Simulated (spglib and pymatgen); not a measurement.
Space group Pnma (No. 62); a = 7.142 Å, b = 4.497 Å, c = 7.751 Å, α = β = γ = 90.00°

```json
[
 {"atom": "Ce", "site": "4c", "symmetry": ".m.", "x": "0.4806", "y": "0.2500", "z": "0.2997"},
 {"atom": "Ga", "site": "4c", "symmetry": ".m.", "x": "0.1698", "y": "0.7500", "z": "0.4226"},
 {"atom": "Pt", "site": "4c", "symmetry": ".m.", "x": "0.2189", "y": "0.2500", "z": "0.5953"}
]
```

Q: List the strongest reflections for neutron radiation (λ = 1.5401 Å).

A: Simulated powder pattern, neutron, λ = 1.5401 Å (kinematic, ideal powder, no thermal factors, coherent scattering alone; the 30 strongest lines at most, above 1 %, up to 2θ = 90°):

```tsv
2θ (°)	I/Imax (%)	hkl
16.86	14	(101)
22.84	14	(011)
24.90	21	(200)
32.95	42	(112)
34.04	91	(211)
34.10	30	(202)
39.55	41	(301)
40.06	63	(020)
40.21	100	(013)
44.57	14	(311)
44.62	14	(302)
47.88	37	(213)
49.22	26	(312)
53.60	28	(222)
53.76	14	(204)
57.56	43	(321)
61.50	17	(322)
65.40	51	(314)
68.94	28	(231)
69.11	20	(224)
70.10	24	(511)
72.88	39	(033)
73.67	36	(512)
75.61	17	(125)
76.20	17	(315)
78.38	18	(233)
78.68	16	(206)
80.53	15	(521)
86.47	20	(040)
86.87	17	(026)
```

Structure: Materials Project mp-1103487, relaxed with DFT. (spglib and pymatgen; tolerance 0.01 Å.)
